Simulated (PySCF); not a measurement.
Gas-phase reaction: 3 (CH3)2SiH2 + 2 C3H6 (cyclic) → 3 Si(CH3)4

Method: PySCF energies (xtb for GFN2) plus ideal-gas RRHO corrections (1 bar). † marks an energy on the PBE0/def2-TZVP geometry and frequencies; other levels use their own. MP2 freezes the core. 6-31G* has spherical d functions here. All species are closed-shell singlets. B3LYP is the form with VWN-RPA correlation. MP2 isn't extrapolated to the basis-set limit; its ΔH°(298 K) is -435.1 kJ in def2-SVP and -489.3 kJ in def2-TZVPP. The harmonic model lacks anharmonicity and excited electronic states, which grow with temperature; levels with a mode under 35 cm⁻¹ are left out. Internal rotation in (CH3)2SiH2, Si(CH3)4 is treated as a harmonic vibration of one conformer, which makes the entropy rough.

```
level              ΔE electronic, kJ  ΔH°(298 K), kJ  ΔS°(298 K), J/K  ΔG°(1400 K), kJ
-----------------  -----------------  --------------  ---------------  ---------------
B3LYP/def2-TZVP†                -459            -431             -295              -62
GFN2-xTB                        -100             -56             -261              278
HF/6-31G*                       -430            -404             -302              -26
MP2/def2-SVP†                   -462            -435             -295              -65
PBE0/def2-TZVP                  -482            -455             -295              -85
r2SCAN/def2-TZVP†               -511            -483             -295             -114
```
ΔH° is lowest at r2SCAN/def2-TZVP† and highest at GFN2-xTB. No reference value is set beside these.
